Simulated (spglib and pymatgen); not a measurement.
```cif
data_AuF6O2
_chemical_formula_sum 'Au1 O2 F6'
_space_group_name_H-M_alt 'P-1'
_space_group_IT_number 2
_space_group_name_Hall '-P 1'
_cell_length_a 5.50990
_cell_length_b 5.57518
_cell_length_c 5.63192
_cell_angle_alpha 90.383
_cell_angle_beta 100.393
_cell_angle_gamma 103.534
loop_
_atom_site_label
_atom_site_type_symbol
_atom_site_symmetry_multiplicity
_atom_site_Wyckoff_symbol
_atom_site_fract_x
_atom_site_fract_y
_atom_site_fract_z
_atom_site_occupancy
Au1 Au 1 a 0.00000 0.00000 0.00000 1
O1 O 2 i 0.56793 0.44975 0.46018 1
F1 F 2 i 0.28909 0.91723 0.20556 1
F2 F 2 i 0.95403 0.18199 0.27693 1
F3 F 2 i 0.22243 0.30096 0.92098 1
```

Q: Which lines does a powder of this crystal give with neutron radiation (λ = 1.5401 Å)?

A: Simulated powder pattern, neutron, λ = 1.5401 Å (kinematic, ideal powder, no thermal factors, coherent scattering alone; the 30 strongest lines at most, above 1 %, up to 2θ = 90°):

```
2θ (°)  d (Å)  I/Imax (%)                hkl
------  -----  ----------  -----------------
20.51   4.326          63           (1 -1 0)
20.99   4.228          49           (-1 0 1)
22.36   3.972          42           (0 -1 1)
23.55   3.774          34              (011)
25.42   3.500          27              (101)
26.26   3.390          34              (110)
32.99   2.712          74              (111)
33.37   2.682          45           (1 -2 0)
34.87   2.570          35           (-2 0 1)
35.65   2.516          64           (0 -1 2)
36.48   2.460          64           (-1 1 2)
40.28   2.236          86           (2 -1 1)
41.91   2.153          21           (2 1 -1)
42.26   2.136         100           (1 2 -1)
46.02   1.970          35           (-1 2 2)
54.21   1.690          29              (031)
55.76   1.647          45              (103)
59.05   1.563          35              (310)
59.78   1.545          20           (2 1 -3)
60.56   1.527          42           (1 -3 2)
62.30   1.489          22  (-2 2 3)+(1 -2 3)
64.89   1.435          39           (-3 3 1)
69.21   1.356          27              (222)
71.13   1.324          32     (0 -3 3)+(132)
72.69   1.299          21              (041)
74.54   1.272          22  (1 3 -3)+(2 1 -4)
75.49   1.258          30     (0 -2 4)+(033)
78.49   1.217          22     (114)+(-4 3 1)
79.77   1.201          22           (-3 0 4)
89.08   1.098          35           (2 -5 0)
```

Structure: Materials Project mp-3530, relaxed with DFT. Analysis: spglib and pymatgen, 0.01 Å.
